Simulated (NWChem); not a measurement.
System: C2H5NOSi; SMILES C1OC[SiH2]N=1

Input file for NWChem:

```
start job
memory heap 200 mb stack 900 mb global 1100 mb
geometry units angstroms noautosym nocenter noautoz
  C      0.918066     1.053241     0.000000
  N      1.335632    -0.149584     0.000000
  Si    -0.081359    -1.193364     0.000000
  C     -1.297900     0.298834     0.000000
  O     -0.386511     1.442266     0.000000
  H      1.568431     1.929932     0.000000
  H     -0.176262    -2.053484     1.208097
  H     -0.176262    -2.053484    -1.208097
  H     -1.930672     0.389968    -0.887592
  H     -1.930672     0.389968     0.887592
end
basis spherical
  * library def2-svp
end
dft
  xc pbe0
  iterations 150
end
cosmo
  do_cosmo_smd true
  solvent chcl3
end
task dft energy
```

Geometry: optimised at B3LYP/6-31G* (spherical d). Solvent: chloroform.

Level: PBE0/def2-SVP with SMD (1 M gas to 1 M solution), gas-phase geometry. Reactions with the solvent are ignored.

Question: Predict the main results of this run. (PBE0/def2-SVP, SMD on the gas-phase geometry.) Quantities: solvation free energy (kcal/mol); cavity-dispersion-structure term (kcal/mol); dipole in solution (D).

Answer: The solvation free energy (kcal/mol) comes out as -3.5 and the cavity-dispersion-structure term (kcal/mol) comes out as 0.6. The dipole in solution (D) is 2.39.
